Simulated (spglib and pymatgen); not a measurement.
Space group P4/mmm (No. 123); a = b = 3.9630 Å, c = 7.1180 Å, α = β = γ = 90.00°

| atom | site | symmetry | x | y | z |
|---|---|---|---|---|---|
| Ag | 1c | 4/mmm | 0.5000 | 0.5000 | 0.0000 |
| P | 1b | 4/mmm | 0.0000 | 0.0000 | 0.5000 |
| Pt | 1a | 4/mmm | 0.0000 | 0.0000 | 0.0000 |
| Pt | 4i | 2mm. | 0.0000 | 0.5000 | 0.2970 |

### Question
Which reflections appear in the electron diffraction pattern down [010]?

### Answer
one of each Friedel pair, out to 0.76 1/Å (kinematic intensities, thin crystal, no double diffraction; above 0.5 % of the strongest):

```csv
hkl,g (1/Å),d (Å),I (%)
100,0.252,3.963,2.7
002,0.281,3.559,6.5
102,0.378,2.648,1.7
1 0 -2,0.378,2.648,1.7
003,0.421,2.373,69
200,0.505,1.982,100
004,0.562,1.780,29
202,0.578,1.731,3.3
2 0 -2,0.578,1.731,3.3
104,0.616,1.623,0.6
1 0 -4,0.616,1.623,0.6
203,0.658,1.521,35
2 0 -3,0.658,1.521,35
005,0.702,1.424,9.7
204,0.755,1.324,16
2 0 -4,0.755,1.324,16
```

Structure: Materials Project mp-1025385, relaxed with DFT. (spglib and pymatgen; tolerance 0.01 Å.)
